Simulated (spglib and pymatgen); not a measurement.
Mg3V6(FeO6)4: triclinic, a = 6.7652 Å, b = 8.1960 Å, c = 9.9529 Å, α = 105.40°, β = 105.10°, γ = 102.33°.

### Question
Compute d for (310) and (1 2 -1) and their interplanar angle.

### Answer
d(310) = 1.860 Å, d(1 2 -1) = 3.122 Å, angle between normals 38.3°; both lie in the zone [-1 3 5].

### Question
Give the spacings of the planes (3 -1 -2) and (1 -1 2) and the angle between them.

### Answer
d(3 -1 -2) = 2.191 Å, d(1 -1 2) = 3.462 Å, angle between normals 70.4°; both lie in the zone [-2 -4 -1].

### Question
Compute d for (2 1 -2) and (031) and their interplanar angle.

### Answer
d(2 1 -2) = 2.796 Å, d(031) = 2.230 Å, angle between normals 70.2°; both lie in the zone [7 -2 6].

Coordinates from mp-19067 of the Materials Project (computed, not measured). Analysis: spglib and pymatgen, 0.01 Å.
